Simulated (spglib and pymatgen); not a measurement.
Simulated powder pattern, Co Kα, λ = 1.79026 Å (kinematic, ideal powder, no thermal factors, no anomalous dispersion; the 14 strongest lines at most, above 1 %, up to 2θ = 90°):

| 2θ (°) | I/Imax (%) |
|---|---|
| 16.45 | 6.3 |
| 31.88 | 5.1 |
| 33.25 | 27 |
| 33.33 | 79 |
| 38.66 | 100 |
| 42.27 | 2.9 |
| 55.77 | 34 |
| 55.88 | 34 |
| 66.49 | 12 |
| 66.59 | 24 |
| 66.64 | 12 |
| 69.81 | 5.6 |
| 70.01 | 17 |
| 82.90 | 11 |

Which structure gives this pattern?
A) BaSr3Ag4, Pm (No. 6), a = 6.4513 Å, b = 4.9200 Å, c = 8.3707 Å, α = γ = 90.00°, β = 90.94°
B) Sr2HfO4, I4/mmm (No. 139), a = b = 4.0785 Å, c = 12.7458 Å, α = β = γ = 90.00°
C) BaSrO2, R-3m, hexagonal axes (No. 166), a = b = 3.8212 Å, c = 18.7710 Å, α = β = 90.00°, γ = 120.00°
D) BaSrI4, R-3m, hexagonal axes (No. 166), a = b = 5.8700 Å, c = 28.0915 Å, α = β = 90.00°, γ = 120.00°

C, BaSrO2, R-3m, hexagonal axes (No. 166), a = b = 3.8212 Å, c = 18.7710 Å, α = β = 90.00°, γ = 120.00°

Other candidates: BaSrI4, DFT-relaxed, Materials Project mp-754852; BaSr3Ag4, DFT-relaxed, Materials Project mp-1227658; Sr2HfO4, DFT-relaxed, Materials Project mp-768305.

Structure: Materials Project mp-1227311, relaxed with DFT. Analysis: spglib and pymatgen, 0.01 Å.
